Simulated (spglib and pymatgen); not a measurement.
**ErSi in Pnma**

```cif
data_Er4Si4
_chemical_formula_sum 'Er4 Si4'
_space_group_name_H-M_alt 'Pnma'
_space_group_IT_number 62
_space_group_name_Hall '-P 2ac 2n'
_cell_length_a 7.80245
_cell_length_b 3.78874
_cell_length_c 5.62527
_cell_angle_alpha 90.000
_cell_angle_beta 90.000
_cell_angle_gamma 90.000
loop_
_atom_site_label
_atom_site_type_symbol
_atom_site_symmetry_multiplicity
_atom_site_Wyckoff_symbol
_atom_site_fract_x
_atom_site_fract_y
_atom_site_fract_z
_atom_site_occupancy
Er1 Er 4 c 0.17921 0.25000 0.61487 1
Si1 Si 4 c 0.03836 0.25000 0.12990 1
```

**Question.** Decompose the zone-centre vibrations into irreducible representations and say which are IR or Raman active.

**Answer.** Point group mmm, 8 atoms in the primitive cell, 24 modes. Γ = 4Ag + 2B1g + 4B2g + 2B3g + 2Au + 4B1u + 2B2u + 4B3u. Acoustic: B1u + B2u + B3u. IR active: 3B1u + B2u + 3B3u. Raman active: 4Ag + 2B1g + 4B2g + 2B3g. Silent: 2Au. (Labels as in phonopy's character tables, standard setting.)

Structure: Materials Project mp-1079295, relaxed with DFT. By spglib and pymatgen, symprec 0.01 Å.
